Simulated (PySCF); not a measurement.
Gas-phase reaction: Ga₂F₆ = 2 GaF₃

Method: PySCF energies plus ideal-gas RRHO corrections (1 bar). † marks an energy on the PBE0/def2-TZVP geometry and frequencies; other levels use their own. 6-31G* has spherical d functions here. All species are closed-shell singlets. Ga: all electrons, no relativistic terms. Ga₂F₆: computed as isolated molecules; such fragments, hydroxides, amides, oligomers or adducts are transient or little studied in the gas. The harmonic model lacks anharmonicity and excited electronic states, which grow with temperature; levels with a mode under 35 cm⁻¹ are left out. Soft modes under 120 cm⁻¹ make the harmonic entropy rough for Ga₂F₆.

ΔH° and ΔS° at 298 K: HF/6-31G* 206 kJ, 161 J/K; HF/def2-TZVP† 173 kJ, 157 J/K; M06-2X/def2-TZVP† 202 kJ, 157 J/K.

With the heat capacities included, give log10 K (1 bar) at 600, 800, 1000, 1200, 2000 K from HF/6-31G*, HF/def2-TZVP†, M06-2X/def2-TZVP†.


```
T (K)  HF/6-31G*  HF/def2-TZVP†  M06-2X/def2-TZVP†
-----  ---------  -------------  -----------------
600         -9.7           -7.1               -9.6
800         -5.3           -3.4               -5.3
1000        -2.7           -1.3               -2.8
1200        -1.1            0.1               -1.2
2000         2.2            2.8                2.0
```
